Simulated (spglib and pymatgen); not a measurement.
Space group Cmc2₁ (No. 36); a = 4.310 Å, b = 14.782 Å, c = 5.713 Å, α = β = γ = 90.00°

| atom | site | symmetry | x | y | z |
|---|---|---|---|---|---|
| Ba | 4a | m.. | 0.0000 | 0.1482 | 0.5294 |
| Fe | 4a | m.. | 0.0000 | 0.4118 | 0.4977 |
| F | 4a | m.. | 0.0000 | 0.0804 | 0.9929 |
| F | 4a | m.. | 0.0000 | 0.4689 | 0.1469 |
| F | 4a | m.. | 0.0000 | 0.3026 | 0.2932 |
| F | 4a | m.. | 0.0000 | 0.6766 | 0.2674 |

All F atoms are moved by 0.15 Å along [100], the rest is kept.

Task: Which space group has the crystal after this change?

Result: Monoclinic, point group m (order 2, from 4), Pearson symbol mS24. Sites in one of the equivalent settings:

Space group Cc (No. 9); a = 4.3104 Å, b = 14.7815 Å, c = 5.7133 Å, α = β = γ = 90.00°

| atom | site | symmetry | x | y | z |
|---|---|---|---|---|---|
| Ba | 4a | 1 | 0.0000 | 0.1482 | 0.5294 |
| Fe | 4a | 1 | 0.0000 | 0.4118 | 0.4977 |
| F | 4a | 1 | 0.0348 | 0.0804 | 0.9929 |
| F | 4a | 1 | 0.0348 | 0.4689 | 0.1469 |
| F | 4a | 1 | 0.0348 | 0.3026 | 0.2932 |
| F | 4a | 1 | 0.0348 | 0.6766 | 0.2674 |

Structure: Materials Project mp-554451, relaxed with DFT. Worked out with spglib and pymatgen to 0.01 Å.
